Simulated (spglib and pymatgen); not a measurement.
Space group P4₂/mmc (No. 131); a = 3.645 Å, b = 3.645 Å, c = 7.057 Å, α = 90.00°, β = 90.00°, γ = 90.00°

```tsv
atom	site	symmetry	x	y	z
Gd	2e	-4m2	0.0000	0.0000	0.2500
Co	2b	mmm.	0.5000	0.5000	0.5000
C	2c	mmm.	0.0000	0.5000	0.0000
```

**Question.** What layers does a cut along (110) meet, and what is the surface unit cell?

**Answer.** Surface mesh 5.154 Å × 7.057 Å, angle 90.0°, area 36.37 Å². The stacking repeats (up to a lateral shift) every 2.577 Å. Layers (atoms within 0.1 Å grouped), per mesh:

```tsv
layer	height (Å)	atoms	gap to next (Å)
1	0.00	C2	1.29
2	1.29	Gd2 Co2	1.29
```

Coordinates from mp-20345 of the Materials Project (computed, not measured). Worked out with spglib and pymatgen to 0.01 Å.
